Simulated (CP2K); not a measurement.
# Worked example: self-consistent single point of SrSi2Ag2 (P1, 5 atoms in the cell) in CP2K

Method of the run: PBEsol, GPW, DZVP-MOLOPT-SR-GTH basis, GTH-PBE potentials (GTH_POTENTIALS) (CP2K 2026.2).

The input file:

```
&GLOBAL
  PROJECT sr(siag)2
  RUN_TYPE ENERGY_FORCE
  PRINT_LEVEL MEDIUM
&END GLOBAL
&FORCE_EVAL
  METHOD Quickstep
  STRESS_TENSOR ANALYTICAL
  &DFT
    BASIS_SET_FILE_NAME BASIS_MOLOPT
    POTENTIAL_FILE_NAME GTH_POTENTIALS
    &QS
      METHOD GPW
      EPS_DEFAULT 1E-10
    &END QS
    &MGRID
      CUTOFF 500
      REL_CUTOFF 50
      NGRIDS 5
    &END MGRID
    &SCF
      SCF_GUESS ATOMIC
      EPS_SCF 1E-6
      MAX_SCF 100
      ADDED_MOS 8
      &DIAGONALIZATION
        ALGORITHM STANDARD
      &END DIAGONALIZATION
      &MIXING
        METHOD BROYDEN_MIXING
        ALPHA 0.3
        NBUFFER 12
      &END MIXING
      &SMEAR ON
        METHOD FERMI_DIRAC
        ELECTRONIC_TEMPERATURE [K] 580.23
      &END SMEAR
    &END SCF
    &KPOINTS
      SCHEME MONKHORST-PACK 4 4 6
      GAMMA_CENTERED T
    &END KPOINTS
    &XC
      &XC_FUNCTIONAL
        &PBE
          PARAMETRIZATION PBESOL
        &END PBE
      &END XC_FUNCTIONAL
    &END XC
    &PRINT
      &MO
        EIGENVALUES T
        OCCUPATION_NUMBERS T
        NDIGITS 8
        FILENAME mo
        &EACH
          QS_SCF 0
        &END EACH
        ADD_LAST NUMERIC
      &END MO
      &MULLIKEN ON
      &END MULLIKEN
    &END PRINT
  &END DFT
  &SUBSYS
    &CELL
      ABC 6.10211400 6.10211424 6.10211459
      ALPHA_BETA_GAMMA 137.90035289 137.90035563 61.05564535
      PERIODIC XYZ
    &END CELL
    &COORD
      SCALED
      Sr      -0.00719600     0.00079500    -0.00099500
      Si       0.62409400     0.61844800     0.01531300
      Si       0.39872500     0.39302500     0.01092800
      Ag       0.73509600     0.24203900     0.48544500
      Ag       0.24928000     0.74569400     0.48930900
    &END COORD
    &KIND Sr
      BASIS_SET DZVP-MOLOPT-SR-GTH-q10
      POTENTIAL GTH-PBE-q10
    &END KIND
    &KIND Si
      BASIS_SET DZVP-MOLOPT-SR-GTH-q4
      POTENTIAL GTH-PBE-q4
    &END KIND
    &KIND Ag
      BASIS_SET DZVP-MOLOPT-SR-GTH-q11
      POTENTIAL GTH-PBE-q11
    &END KIND
  &END SUBSYS
  &PRINT
    &FORCES ON
    &END FORCES
    &STRESS_TENSOR ON
    &END STRESS_TENSOR
  &END PRINT
&END FORCE_EVAL
```

The program printed (abridged):

```
 GLOBAL| Method name                                                        CP2K
 GLOBAL| Project name                                                  sr(siag)2
 GLOBAL| Run type                                                   ENERGY_FORCE

 CELL| Volume [angstrom^3]:                                           100.999795
 CELL| Vector a [angstrom]:       6.102     0.000     0.000   |a| =     6.102114
 CELL| Vector b [angstrom]:       2.953     5.340     0.000   |b| =     6.102114
 CELL| Vector c [angstrom]:      -4.528    -2.670     3.100   |c| =     6.102115
 CELL| Angle (b,c), alpha [degree]:                                   137.900353
 CELL| Angle (a,c), beta  [degree]:                                   137.900356
 CELL| Angle (a,b), gamma [degree]:                                    61.055645
 CELL| Numerically orthorhombic:                                              NO
 CELL| Periodicity                                                           XYZ

 DFT| Spin restricted Kohn-Sham (RKS) calculation                            RKS
 DFT| Multiplicity                                                             1
 DFT| Number of spin states                                                    1
 DFT| Charge                                                                   0
 DFT| XC density smoothing                                                  NONE
 DFT| XC derivatives                                                          PW

 QS| Method:                                                                 GPW
 QS| Density plane wave grid type                        NON-SPHERICAL FULLSPACE
 QS| Number of grid levels:                                                    5
 QS| Density cutoff [a.u.]:                                                250.0
 QS| Multi grid cutoff [a.u.]: 1) grid level                               250.0
   [... lines left out ...]
 BRILLOUIN| Wavefunction type                                            COMPLEX
 BRILLOUIN| List of Kpoints [2 Pi/Bohr]                                       52
 BRILLOUIN| Number           Weight            X              Y              Z
 BRILLOUIN|     1           0.02083       -0.25000       -0.25000       -0.33333
 BRILLOUIN|     2           0.02083       -0.25000       -0.25000       -0.16667
 BRILLOUIN|     3           0.02083       -0.25000       -0.25000        0.00000
   [... 49 lines left out ...]
 *******************************************************************************

 Extrapolation method: initial_guess

 Re-scaling the density matrix to get the right number of electrons
                  # Electrons              Trace(P)               Scaling factor
                           40                40.000                        1.000

 Number of electrons:                                                         40
 Number of occupied orbitals:                                                 20
 Number of molecular orbitals:                                                28

 Number of orbital functions:                                                 90
 Number of independent orbital functions:                                     90
 SCF WAVEFUNCTION OPTIMIZATION

  Step     Update method      Time    Convergence         Total energy    Change
     1 NoMix/Diag. 0.30E+00      -     1.81330855      -112.8532844763 -1.13E+02
     2 Broy./Diag. 0.30E+00      -     0.46722850      -115.5567607600 -2.70E+00
     3 Broy./Diag. 0.30E+00      -     0.05920110      -113.1001849144  2.46E+00
     4 Broy./Diag. 0.30E+00      -     0.04026401      -112.5761849212  5.24E-01
     5 Broy./Diag. 0.30E+00      -     0.01594870      -112.4571249125  1.19E-01
     6 Broy./Diag. 0.30E+00      -     0.00247316      -112.5175912841 -6.05E-02
     7 Broy./Diag. 0.30E+00      -     0.00208449      -112.5036936385  1.39E-02
   [... 2 lines left out ...]
    10 Broy./Diag. 0.30E+00      -     0.00002970      -112.5022364347 -3.17E-04
    11 Broy./Diag. 0.30E+00      -     0.00000962      -112.5021018891  1.35E-04
    12 Broy./Diag. 0.30E+00      -     0.00000457      -112.5021492051 -4.73E-05
    13 Broy./Diag. 0.30E+00      -     0.00000112      -112.5021677013 -1.85E-05
    14 Broy./Diag. 0.30E+00      -     0.00000023      -112.5021644432  3.26E-06
  *** SCF run converged in    14 steps ***

  Electronic density on regular grids:        -39.9999999975        0.0000000025
  Core density on regular grids:               39.9999999944       -0.0000000056
  Total charge density on r-space grids:       -0.0000000032
  Total charge density g-space grids:          -0.0000000032

  Overlap energy of the core charge distribution:               0.00000000056099
  Self energy of the core charge distribution:               -199.05229386053918
  Core Hamiltonian energy:                                     57.27979714007953
  Hartree energy:                                              47.45473527204047
  Exchange-correlation energy:                                -18.18406830267617
  Electronic entropic energy:                                  -0.00033469268355
  Fermi energy:                                                 0.26426492316146

  Total energy:                                              -112.50216444321106
  Total energy (extrapolated to T->0):                       -112.50199709686927

                     Mulliken Population Analysis

 #  Atom  Element  Kind  Atomic population                           Net charge
       1     Sr       1          9.109247                              0.890753
       2     Si       2          4.167866                             -0.167866
       3     Si       2          4.180132                             -0.180132
       4     Ag       3         11.271112                             -0.271112
       5     Ag       3         11.271643                             -0.271643
 # Total charge                             40.000000                 -0.000000

 ENERGY| Total FORCE_EVAL ( QS ) energy [hartree]           -112.502165703327918

 FORCES| Atomic forces [hartree/bohr]
 FORCES|   Atom     x               y               z               |f|
 FORCES|      1  3.76210625E-03 -1.44749094E-03  2.15924020E-03   4.57285378E-03
 FORCES|      2 -2.69083944E-03  3.14201579E-04 -5.55672681E-03   6.18195377E-03
 FORCES|      3 -3.24265896E-03  1.06687993E-03 -5.61610156E-03   6.57218888E-03
 FORCES|      4  3.32428835E-03  5.41174543E-04  4.97442549E-03   6.00738478E-03
 FORCES|      5 -1.15482782E-03 -4.74980473E-04  4.03912801E-03   4.22774039E-03
 FORCES| Sum    -1.93162854E-06 -2.15351755E-07 -3.46755974E-08
 FORCES| Total atomic force                                       1.94390525E-06

 STRESS| Analytical stress tensor [bar]
 STRESS|                        x                   y                   z
 STRESS|      x       -1.04125543736E+04  -4.22600610343E+02  -8.44377154818E+02
 STRESS|      y       -4.22600610343E+02  -1.12506361789E+04   7.92763960247E+01
 STRESS|      z       -8.44377154818E+02   7.92763960247E+01  -1.25092231875E+04
 STRESS| 1/3 Trace                                            -1.13908045800E+04
```

The run converged in 14 iterations.

The starting cell comes from a database of computed structures (which also holds hypothetical and non-ambient phases and stackings), without a prior relaxation at this level. Its atoms were displaced at random from the sites of space group no. 139. Values carry the incompleteness of an atom-centred basis. The potentials were made for another functional than the one used.

Cost on one core of a shared machine: roughly 50 s.
